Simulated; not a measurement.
# CaSe2 (built on the sites of a database entry of BaO2): following an unstable mode

Which phase does CaSe2 (built on the sites of a database entry of BaO2) fall into along its unstable mode, and how much energy does it gain?

Program: an electronic-structure code. Level of theory: DFT PBE+D3(BJ), scalar-relativistic, plane waves, PAW. Results are calculated unless marked as measured.

The structure was built from a prototype and need not be the compound's stable phase.

## (1) The starting structure

Symmetry: I4/mmm, No. 139, tetragonal system. Conventional cell: a = 3.904 Å, b = 3.904 Å, c = 9.908 Å, α = 90.00°, β = 90.00°, γ = 90.00°. Ca has 10 Se at 3.02 to 3.73 Å nearest. Nearest to Se lie 1 Se at 2.46 Å and 5 Ca at 3.02 to 3.73 Å. Farther neighbours and most contacts between anions are not listed.

Coordinates:

```cif
data_structure
_symmetry_space_group_name_H-M 'I4/mmm'
_symmetry_Int_Tables_number 139
_cell_length_a 3.9042
_cell_length_b 3.9042
_cell_length_c 9.9085
_cell_angle_alpha 90.000
_cell_angle_beta 90.000
_cell_angle_gamma 90.000
_cell_volume 151.03
loop_
_atom_site_label
_atom_site_type_symbol
_atom_site_symmetry_multiplicity
_atom_site_Wyckoff_symbol
_atom_site_fract_x
_atom_site_fract_y
_atom_site_fract_z
_atom_site_occupancy
Ca1 Ca 2 a 0.00000 0.00000 0.00000 1
Se1 Se 4 e 0.00000 0.00000 0.37594 1
```

## (2) Phonons on a q mesh

The cell comes from relaxations at this level that are not shown. Stability and thermal properties need the whole zone. Linear response on a 2×2×2 q mesh gives force constants as far as a supercell of that size would.

input.yaml

```yaml
crystal:
  lattice:
    - [-1.9521082189, 1.9521082189, 4.9542337987]
    - [1.9521082189, -1.9521082189, 4.9542337987]
    - [1.9521082189, 1.9521082189, -4.9542337987]
  atoms:
    - { symbol: Ca, position: [0.0, 0.0, 0.0] }
    - { symbol: Se, position: [0.3759413487, 0.3759413487, 0.0] }
    - { symbol: Se, position: [0.6240586513, 0.6240586513, 0.0] }
kpoints:
  mp_grid: { grid: [12, 12, 12] }
hamiltonian:
  xc: pbe
  dispersion: d3bj
scf:
  occupations: { method: gaussian, width: 0.01 }
output:
  eigenvalues: true
phonons:
  method: dfpt
  qmesh: [2, 2, 2]
  temperatures: { t_max: 1000, t_step: 50 }
  qpath:
    path:
      - [[0.0, 0.0, 0.0], [0.0, 0.0, 0.5], [0.25, 0.25, 0.25], [0.0, 0.5, 0.0], [0.0, 0.0, 0.0], [0.5, 0.5, -0.5], [0.28881457, 0.71118543, -0.28881457]]
      - [[-0.28881457, 0.28881457, 0.28881457], [0.0, 0.0, 0.0]]
      - [[0.0, 0.0, 0.5], [-0.07762914, 0.07762914, 0.5]]
      - [[0.5, 0.5, -0.07762914], [0.5, 0.5, -0.5]]
    npoints: 10
```

Started as:

```console
$ dft run input.yaml --threads 4 --pin off --max-ram 7168MiB --backend cpu --events-out ev --progress --plain --runs-dir out
```

Numbers of over 12 decimals in the logs are rounded to 6 here.

Log:

```text
Warning: phonons: the dynamical matrix that this run interpolates holds no multipole term above the dipole-dipole one, and a site of this crystal is no centre of inversion, so its interpolated transverse optical and acoustic branches and sound speeds can stay off near Gamma, and the density of states and the thermodynamics with them. What a run solves at a wave vector of phonons.qpoints, Gamma apart, where the deck admits one, is free of this, and under fd what a larger phonons.supercell samples
Engine: dft, aarch64-unknown-linux-gnu
Pseudopotentials: kind: paw
Pseudopotential: Ca, paw, valence charge 10, recommended cutoff 420 eV (normal), Ca.paw
Pseudopotential: Se, paw, valence charge 16, recommended cutoff 420 eV (normal), Se.paw
Functional definition: PBE
  parameter kappa = 0.804
  parameter beta = 0.066725
  exchange = pbe_x(kappa = kappa, mu = beta*pi^2/3)
  correlation = pbe_c(beta = beta)
Crystal: 3 atoms, lattice volume = 75.517 Å³
Basis set: ecut = 420 eV, 1517 PW (Γ), exchange–correlation on 80×80×80 points (8 copies of the dense FFT grid, shifted against one another)
Bands: 26, of which v1, the nominal top of the filled ones, is band 21 counted from 1 (20 counted from 0)
Symmetry: 16 space group operations
k-points: 163 of 1728
Non-local potential: Ca, projectors of the file, l = 0: 3, l = 1: 2, l = 2: 2
Non-local potential: Se, projectors of the file, l = 0: 2, l = 1: 2, l = 2: 3, l = 3: 1
PAW form: soft (Blöchl's): semilocal exchange-correlation on the pseudo side does not see the compensation charge
PAW one-centre angular grid: Ca, 110 points (default); XC on 64 Gauss nodes
PAW one-centre angular grid: Se, 590 points (default); XC on 64 Gauss nodes
Initial density: superposition of atomic densities (neutral atoms: chi_scale 0, normalization atom), corrected by the library's trained network
Initial wavefunctions: pseudopotential atomic-orbital guess
Functional: x = pbe(κ = 0.804, μ = 0.219515), c = pbe(β = 0.066725)
SCF iter   1: F=—  HF=-12759.527038 eV  |F-HF|=—  |Δ(HF+E_count)|=         —  Δρ=2.69e-3  dr2=9.62e-3  ethr=1.77e-3  ⟨swp⟩=7.3  Hψ=21415  notcnv=0
preconditioner: auto → none  [insulator: Δε(μ)=0.175 eV  Ē_g=9.187 eV  σ=0.010 eV  W_gap=1.00  n_scr=14 (ndim 8)  ℏωp=16.0 eV  f_vac=0.002  D(μ)=0.00/eV (n_scr^D=0)  ε∞_Penn≈4.0]
SCF iter   2: F=—  HF=-12759.525876 eV  |F-HF|=—  |Δ(HF+E_count)|=   1.16e-3  Δρ=1.24e-3  dr2=1.80e-3  ethr=2.29e-5  ⟨swp⟩=3.8  Hψ=9637  notcnv=0  defer=163
SCF iter   3: F=—  HF=-12759.525495 eV  |F-HF|=—  |Δ(HF+E_count)|=   3.81e-4  Δρ=5.95e-4  dr2=1.89e-4  ethr=4.29e-6  ⟨swp⟩=2.4  Hψ=5760  notcnv=0  defer=163
SCF iter   4: F=—  HF=-12759.525588 eV  |F-HF|=—  |Δ(HF+E_count)|=   9.33e-5  Δρ=1.56e-4  dr2=2.05e-5  ethr=4.51e-7  ⟨swp⟩=2.1  Hψ=6256  notcnv=0  defer=163
SCF iter   5: F=—  HF=-12759.525590 eV  |F-HF|=—  |Δ(HF+E_count)|=   1.30e-6  Δρ=4.33e-5  dr2=1.68e-6  ethr=4.88e-8  ⟨swp⟩=2.1  Hψ=5541  notcnv=0  defer=163
SCF iter   6: F=—  HF=-12759.525590 eV  |F-HF|=—  |Δ(HF+E_count)|=   1.67e-7  Δρ=1.06e-5  dr2=8.96e-8  ethr=4.01e-9  ⟨swp⟩=2.0  Hψ=5703  notcnv=0  defer=163
SCF iter   7: F=—  HF=-12759.525590 eV  |F-HF|=—  |Δ(HF+E_count)|=   1.32e-8  Δρ=2.34e-6  dr2=4.66e-9  ethr=2.13e-10  ⟨swp⟩=2.1  Hψ=5939  notcnv=0  defer=163
SCF iter   8: F=—  HF=-12759.525590 eV  |F-HF|=—  |Δ(HF+E_count)|=   1.31e-9  Δρ=3.80e-7  dr2=6.02e-11  ethr=1.11e-11  ⟨swp⟩=2.0  Hψ=7499  notcnv=0  defer=163
SCF iter   9: F=-12759.525590 eV  HF=-12759.525590 eV  |F-HF|=0.00e0  |Δ(HF+E_count)|=  7.09e-11  Δρ=7.26e-8  dr2=2.60e-12  ethr=1.00e-12  ⟨swp⟩=9.0  Hψ=22729  notcnv=0
SCF 1 converged in 9 iterations: F = -12759.525590 eV  dr2 = 2.60e-12
  greatest PAW one-centre occupation: 1.000 electrons in one spin orbital (limit 2), on the Se atom at site 2 (counted from 0), in its partial waves of l = 2
Initial density: read from a saved state, or passed on in memory by an earlier SCF of this step, an earlier step, the calling program or the single point that the run made first
iter 1 solved again at ethr=5.70e-7 eV; its pass at ethr=3.10e-3 eV (dr2=2.39e-4 eV) is discarded
[...]
eigensolver tolerance schedule: the retry pair's looser diagonalisation over-reported the residual by 1052243.30 of it (diagonalisation noise at an unbounded share of the residual, at the tolerance the schedule requests for it); recorded, not acted on — ethr = c·dr2/N_el stays at c = 1.0e-1
preconditioner: auto → none  [insulator: Δε(μ)=0.168 eV  Ē_g=9.153 eV  σ=0.010 eV  W_gap=1.00  n_scr=14 (ndim 8)  ℏωp=16.0 eV  f_vac=0.003  D(μ)=0.00/eV (n_scr^D=0)  ε∞_Penn≈4.1]
[...]
iter 8 did not close the SCF: its close was put off for the readings that it lacked (scf_convergence_deferred on its scf_iter line)
SCF iter   8: F=-12759.525590 eV  HF=-12759.525590 eV  |F-HF|=7.28e-12  |Δ(HF+E_count)|=  3.64e-12  Δρ=6.88e-9  dr2=3.39e-14  ethr=1.00e-12  ⟨swp⟩=1.0  Hψ=4238  notcnv=0
SCF iter   9: F=-12759.525590 eV  HF=-12759.525590 eV  |F-HF|=1.82e-12  |Δ(HF+E_count)|=  1.82e-12  Δρ=4.94e-9  dr2=1.74e-14  ethr=1.00e-12  ⟨swp⟩=1.0  Hψ=9128  notcnv=0
SCF 2 converged in 9 iterations: F = -12759.525590 eV  dr2 = 1.74e-14
k-points: 476 of 1728 (irreducible under 2 space group operations, time reversal used)
iter 1 solved again at ethr=3.37e-7 eV; its pass at ethr=3.10e-3 eV (dr2=1.42e-4 eV) is discarded
SCF iter   1: F=—  HF=-12759.525590 eV  |F-HF|=—  |Δ(HF+E_count)|=         —  Δρ=3.42e-7  dr2=5.93e-11  ethr=3.37e-7  ⟨swp⟩=2.6  Hψ=77621  notcnv=0  defer=1422
eigensolver tolerance schedule: the retry pair's looser diagonalisation over-reported the residual by 2391525.43 of it (diagonalisation noise at an unbounded share of the residual, at the tolerance the schedule requests for it); recorded, not acted on — ethr = c·dr2/N_el stays at c = 1.0e-1
preconditioner: auto → none  [insulator: Δε(μ)=0.168 eV  Ē_g=9.163 eV  n_scr=14 (ndim 8)  ℏωp=16.0 eV  f_vac=0.003  ε∞_Penn≈4.0]
SCF iter   2: F=—  HF=-12759.525590 eV  |F-HF|=—  |Δ(HF+E_count)|=   3.35e-7  Δρ=2.22e-7  dr2=6.96e-11  ethr=1.00e-12  ⟨swp⟩=6.9  Hψ=76667  notcnv=0
SCF iter   3: F=-12759.525590 eV  HF=-12759.525590 eV  |F-HF|=3.27e-11  |Δ(HF+E_count)|=  6.55e-11  Δρ=1.24e-7  dr2=1.05e-11  ethr=1.00e-12  ⟨swp⟩=3.0  Hψ=28004  notcnv=0
SCF 3 converged in 3 iterations: F = -12759.525590 eV  dr2 = 1.05e-11
NSCF: frozen V_eff on 55 k-points
[...]
SCF iter   2: F=—  HF=-12759.519011 eV  |F-HF|=—  |Δ(HF+E_count)|=   1.55e-6  Δρ=3.76e-5  dr2=2.71e-7  ethr=2.22e-9
SCF iter   3: F=-12759.519011 eV  HF=-12759.519011 eV  |F-HF|=4.97e-8  |Δ(HF+E_count)|=   7.21e-7  Δρ=1.04e-5  dr2=3.22e-8  ethr=6.46e-10
SCF 1 converged in 3 iterations: F = -12759.519011 eV  dr2 = 3.22e-8
DFPT response loops at Γ: preconditioner auto → Resta (q_TF=auto, 2.474 Å⁻¹)  ε∞=18.1 (no band partly filled); β = 1.00, the filter's whole step (`scf.mixing.beta` (0.50) is not read by the response loops at its default; to damp them type it under 1.00, their step now; it binds the ground state too); Broyden in place of MSR1
NSCF: frozen V_eff on 163 k-points
NSCF: frozen V_eff on 280 k-points
DFPT response loops at q = (0, 0, 0) (fractional): preconditioner auto → Resta (q_TF=auto, 2.474 Å⁻¹)  ε∞=18.9 (no band partly filled); β = 1.00, the filter's whole step (`scf.mixing.beta` (0.50) is not read by the response loops at its default; to damp them type it under 1.00, their step now; it binds the ground state too); Broyden in place of MSR1
NSCF: frozen V_eff on 952 k-points
DFPT response loops at q = (0, 0, -0.5) (fractional): mixed as the last ones told, above
NSCF: frozen V_eff on 952 k-points
DFPT response loops at q = (0, -0.5, 0) (fractional): mixed as the last ones told, above
NSCF: frozen V_eff on 560 k-points
DFPT response loops at q = (-0.5, -0.5, -0.5) (fractional): mixed as the last ones told, above
SCF converged after 9 iterations
Free energy (F): -12759.525590 eV
Harris-Foulkes:  -12759.525590 eV  (|F-HF|=0.00e0)
Internal energy: -12759.525590 eV  (E = F + TS)
E sigma→0 (E₀):  -12759.525590 eV
Fermi energy:    8.429659 eV
--- Per-component energies (eV) ---
  E_band       = -895.021997
  E_kinetic    = 517.117055
  E_local      = -5688.793640  (includes V_loc(G=0)·N_el)
  E_nonlocal   = -1127.798056
  E_hartree    = 2700.342896
  E_xc         = -347.272903
  E_vxc        = -369.652830  (∫ρ·V_xc dr)
  E_paw        = -4680.859796  (= ΣΔE_a)
  E_vpaw       = 373.420902  (= ΣTr[D̂ρ^β])
  E_aug_tail   = -0.001161  (compensation charges beyond the density's cutoff)
  E_ewald      = -4131.201941
  E_disp       = -1.058044  (pairwise vdW)
  E_smearing   = -0.000000  (= −TS)
  E_closure    = 0.000000  (closes the sum)
  Σ components = -12759.525590   (vs F -12759.525590, Δ=0.00e0)
--- Band table (eV; the first three rows and the last of 163) ---
  k-point 0: bands = [... 17 lower, 6.4356, 6.4356, 7.0857, 7.0857, 9.7623, 10.0849, 11.4388, 12.1464, ... 1 higher]
  k-point 1: bands = [... 17 lower, 6.0162, 6.2265, 6.8940, 7.0865, 10.1077, 10.1409, 11.8223, 12.5164, ... 1 higher]
  k-point 2: bands = [... 17 lower, 5.2811, 5.8013, 6.4374, 7.0416, 10.2412, 11.0352, 12.0024, 12.7674, ... 1 higher]
  k-point 162: bands = [... 17 lower, 5.8435, 5.8435, 8.1070, 8.1070, 8.5131, 9.5505, 10.8357, 12.1894, ... 1 higher]
--- Phonons (Γ-DFPT): 4 representative perturbations + reference (Σ response iterations 12) ---
  ASR residual: 7.795e-5 → 0.000e0 eV/Å²; symmetrization residual: 6.346e-6 eV/Å²
  pairwise dispersion correction: d3bj (s6 = 1.0, s8 = 0.7875, a1 = 0.4289, a2_bohr = 4.4407), with the weights of each atom's references fixed at the reference crystal's, and the forces and stress that the weights' published response gives there kept as a pressure on the atom's counted neighbours (hamiltonian.dispersion)
  ASR residual per site (eV/Å²): 7.80e-5 4.61e-5 4.61e-5
  Γ frequencies (cm⁻¹): -18.37 -18.37 0.00 0.00 0.00 145.86 164.64 164.64 249.34
  Unit cell's response to a homogeneous field: 3 representative field directions (Σ response iterations 18)
  ε∞ (high-frequency dielectric tensor):
        8.766668    -0.000000    -0.000000
       -0.000000     8.766668     0.000000
       -0.000000     0.000000    11.332728
  ε⁰ (static dielectric tensor): not given — the deck does not say what the cell's rigid motions are, and on a molecule in a box or a wire the rigid rotations would enter the sum over the modes at Γ. For a crystal or a slab, whose only rigid motions are the translations, set phonons.rigid_motions: translations.
  Born effective charges Z* (e; rows j = field, columns β = displacement):
    site 0:
         2.81263   -0.00000   -0.00000
        -0.00000    2.81263    0.00000
        -0.00000    0.00000    2.09662
    site 1:
        -1.40632    0.00000    0.00000
         0.00000   -1.40632   -0.00000
         0.00000   -0.00000   -1.04831
    site 2:
        -1.40632   -0.00000    0.00000
        -0.00000   -1.40632   -0.00000
        -0.00000   -0.00000   -1.04831
  Z* charge neutrality: 2.520e-3 e pre-enforcement
  solved inside a basis spanned on the 12×12×12 k-mesh, on 14×14×18 k-points transformed towards the longest dipole: ε∞ is read to err by 3.6e-2, Z* by 1.8e-2 e; Z* is corrected for what the basis lacks
  optical modes at Γ without the LO–TO term, one row a degenerate level:
      ω (cm⁻¹)  modes    IR ((D/Å)²/amu)
        -18.37      2             0.0000
        145.86      1             3.1726
        164.64      2            11.4189
        249.34      1             0.0000
  optical modes at Γ + LO–TO along q̂ = [1.0000, 0.0000, 0.0000]:
      ω (cm⁻¹)  modes    IR ((D/Å)²/amu)
        -18.37      2             0.0000
        145.86      1             3.1726
        164.64      1             5.7094
        213.31      1             5.7094
        249.34      1             0.0000
  optical modes at Γ + LO–TO along q̂ = [0.0000, 1.0000, 0.0000]:
      ω (cm⁻¹)  modes    IR ((D/Å)²/amu)
        -18.37      2             0.0000
        145.86      1             3.1726
        164.64      1             5.7094
        213.31      1             5.7094
        249.34      1             0.0000
  optical modes at Γ + LO–TO along q̂ = [0.0000, 0.0000, 1.0000]:
      ω (cm⁻¹)  modes    IR ((D/Å)²/amu)
        -18.37      2             0.0000
        164.64      2            11.4189
        170.83      1             3.1726
        249.34      1             0.0000
--- Phonons (arbitrary-q DFPT): 4 irreducible q on the 2×2×2 mesh ---
  q = [0.0000, 0.0000, 0.0000] (star 1, of the zone-centre solve; hermiticity 1.31e-6, symmetrization 4.00e-13): -18.37 -18.37 -0.00 -0.00 0.00 145.86 164.64 164.64 249.34
  q = [0.0000, 0.0000, -0.5000] (star 2, 4 solved perturbations in 1512 linear systems a pass and spin channel, the states on 476 of 1728 k-point pairs; hermiticity 1.02e-6, symmetrization 5.17e-13): 56.77 86.83 89.34 98.90 100.61 107.78 190.40 192.90 240.89
  q = [0.0000, -0.5000, 0.0000] (star 4, 6 solved perturbations on 476 of 1728 k-point pairs; hermiticity 1.28e-6, symmetrization 2.73e-13): -58.30 61.68 67.08 71.43 129.17 133.77 159.87 211.30 263.14
  q = [-0.5000, -0.5000, -0.5000] (star 1, 4 solved perturbations in 886 linear systems a pass and spin channel, the states on 280 of 1728 k-point pairs; hermiticity 1.26e-6, symmetrization 6.31e-13): -34.47 -34.47 40.31 40.31 72.30 145.61 166.32 166.32 250.11
  sum rule: each row above includes the acoustic sum rule's correction from the zone centre's row sums; it moved no ω² by more than (0.73 cm⁻¹)²
  mesh force constants: q→R imaginary residual 5.71e-18; ASR residual 7.795e-5 → 0.000e0 eV/Å²; symmetrization residual 7.105e-15 eV/Å²
  interpolated dispersion: 95 rows × 9 modes
  density of states and harmonic sums: on the 18×18×22 q-mesh, interpolated from the force constants of a 2×2×2 supercell (with the dipole–dipole term)
  largest difference from the sums on the solved wave vectors: F 1.85e-1 eV, S 2.49e-4 and C_V 6.32e-5 eV/K
  zero-point energy: 0.066320 eV/cell   skipped modes (ω ≤ 0): 1178, of them read as no rigid motion or as one in doubt: 1175 (6.409e-1 modes/cell left out, lowest -58.30 cm⁻¹)   left out of the sums: 7.13e-2 of the cell's modes: C_V's classical limit lies that fraction below 3 k_B per atom; for a crystal, a wire or a layer, F and S can be off by more, and a phonons.interpolated_qmesh denser along its periods is the remedy for the sampling
```

Wall time 22 min (4 threads of Arm Neoverse N1, shared host); peak memory 4.7 GiB.

Numbers from this step:

| Property | Result |
| --- | --- |
| gap on the k-mesh | 0.1676 eV |
| volume per atom | 25.17 Å³ |
| sum-rule residual before enforcement | 7.80e-5 eV/Å² |
| lowest frequency on the path | -58.30 cm⁻¹ |
| point group | 4/mmm |
| highest frequency on the path or at a solved wavevector | 263.1 cm⁻¹ |
| highest optical mode at the zone centre (no LO-TO term) | 249.3 cm⁻¹ |
| lowest optical zone-centre mode | -18.37 cm⁻¹ |
| lowest mode on the q mesh (acoustic modes at Γ apart) | -58.3 cm⁻¹ |

Frequencies (cm⁻¹) solved at each irreducible wavevector; negative means imaginary. Frequencies by wavevector, by row:

```
q in reciprocal lattice units  star  mode 1  mode 2  mode 3  mode 4  mode 5  mode 6  mode 7  mode 8  mode 9
                        0 0 0     1   -18.4   -18.4       0       0       0   145.9   164.6   164.6   249.3
                     0 0 -0.5     2    56.8    86.8    89.3    98.9   100.6   107.8   190.4   192.9   240.9
                     0 -0.5 0     4   -58.3    61.7    67.1    71.4   129.2   133.8   159.9   211.3   263.1
               -0.5 -0.5 -0.5     1   -34.5   -34.5    40.3    40.3    72.3   145.6   166.3   166.3   250.1
```

Interpolated from a 2×2×2 q mesh, rough between the solved points, with the LO-TO term (at Γ the limit along the path; where Γ stands inside the path, tables give the limit on arrival). The phonon branches at the labelled points (cm⁻¹):

| point | branch 1 | branch 2 | branch 3 | branch 4 | branch 5 | branch 6 | branch 7 | branch 8 | branch 9 |
| --- | --- | --- | --- | --- | --- | --- | --- | --- | --- |
| Γ | -18 | -18 | 0 | 0 | 0 | 146 | 165 | 213 | 249 |
| halfway | -30 | 63 | 73 | 74 | 105 | 128 | 190 | 192 | 251 |
| X | 57 | 87 | 89 | 99 | 101 | 108 | 190 | 193 | 241 |
| halfway | 58 | 85 | 86 | 98 | 104 | 108 | 191 | 193 | 241 |
| P | 59 | 83 | 83 | 98 | 107 | 107 | 192 | 192 | 241 |
| halfway | 59 | 66 | 73 | 83 | 108 | 125 | 179 | 202 | 250 |
| N | -58 | 62 | 67 | 71 | 129 | 134 | 160 | 211 | 263 |
| halfway | -46 | -19 | 46 | 76 | 96 | 136 | 164 | 211 | 254 |
| Γ | -18 | -18 | 0 | 0 | 0 | 147 | 165 | 208 | 249 |
| halfway | -47 | -47 | 46 | 46 | 51 | 159 | 166 | 166 | 250 |
| M | -34 | -34 | 40 | 40 | 72 | 146 | 166 | 166 | 250 |
| halfway | -9 | 33 | 62 | 72 | 78 | 135 | 163 | 190 | 251 |
| S | -54 | 63 | 65 | 76 | 123 | 135 | 160 | 209 | 260 |
| jump to S0 | -54 | 63 | 65 | 76 | 123 | 135 | 160 | 209 | 260 |
| halfway | -49 | -28 | 48 | 82 | 106 | 136 | 163 | 214 | 257 |
| Γ | -18 | -18 | 0 | 0 | 0 | 146 | 165 | 213 | 249 |
| jump to X | 57 | 87 | 89 | 99 | 101 | 108 | 190 | 193 | 241 |
| halfway | 58 | 86 | 91 | 93 | 105 | 107 | 190 | 193 | 241 |
| R | 59 | 85 | 86 | 94 | 104 | 109 | 189 | 194 | 242 |
| jump to G′ | 59 | 85 | 86 | 94 | 104 | 109 | 189 | 194 | 242 |
| halfway | 49 | 56 | 68 | 74 | 89 | 126 | 178 | 188 | 250 |
| M | -34 | -34 | 40 | 40 | 72 | 146 | 166 | 166 | 250 |

The phonon branches as a text plot (rows in cm⁻¹; labels by their first letter):

```
    256 |*****           **********   ****************       ****
    243 |     ***********          ***                *******
    230 |
    216 |*                 ******               *******
    203 | ***           ***      ***         ***
    189 |   *************                  **          ******
    176 | **             **         *     *                *****
    163 |*                 ****************************         *
    149 |*                        **   ****          **         *
    136 | ***             ********         **********        ***
    122 |    ***       ********               ** **        **
    109 |    ********** **     *                   *   ****
     96 |   *   ********        *            *         ******
     82 |     ************   ****           ** *****   *****
     69 |  ****         ******   *     **********   *    ********
     56 | ***   ********   ***** *    *    ***   ** *  **  ****
     42 | *    *         *      * *  ******     *  * *      *****
     29 |***                  *  *****      *    *  * *       **
     15 |**   *                *   **      *         **
      2 |
    -11 |*                                * *     *            *
    -25 |    *            *     * ***     *        * **         *
    -38 |****                    **  * ***   *      **
    -52 |                  ******     *       ******
         Γ        X  P      N      Γ     M    S|S     ΓR|G      M
```

Symmetry leaves 4 wavevectors to solve. The lowest mode among them, the acoustic zeros apart, lies at q = (0, -0.5, 0) and is imaginary, 58.3i cm⁻¹, so the energy falls along it.

[end of part 1 of 3]

[Logs are printed without paths, hosts, clocks, repeated set-up lines and the standing remarks that a program may print on its own settings, such as how far it seeks lower states.]

[Hosts, paths, dates, database ids (printed as entryN), source tags and the programs' standing remarks are cut or masked in the printed files.]
